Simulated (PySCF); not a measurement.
Gas-phase reaction: CCl₂ + CH₃C(CH₃)₂CH₃ ⇌ 2 CH₂Cl + 2 C₂H₄

Computed with PySCF and rigid-rotor harmonic-oscillator thermochemistry at 1 bar. † marks an energy on the PBE0/def2-TZVP geometry and frequencies; other levels use their own. 6-31G* has spherical d functions here. Open shells (unrestricted): CH₂Cl (multiplicity 2); the rest are closed-shell singlets. B3LYP is the form with VWN-RPA correlation. CH₂Cl: computed as isolated molecules; such fragments, hydroxides, amides, oligomers or adducts are transient or little studied in the gas. Warning, point group unlike the PBE0 one: CH₂Cl (B3LYP/6-31G*).

B3LYP/6-31G* gives ΔH°(298 K) = 245 kJ.

Q: What do r2SCAN/def2-TZVP†, PBE/def2-TZVP†, M06-2X/def2-TZVP† give?

A: r2SCAN/def2-TZVP†: 248 kJ; PBE/def2-TZVP†: 259 kJ; M06-2X/def2-TZVP†: 274 kJ. For scale, ΔH°(298 K) is 245 kJ at this level, 280 kJ at ωB97M-V/def2-TZVP†, and runs from 105 to 466 kJ over the 18 levels computed († marks an energy on the PBE0/def2-TZVP geometry).
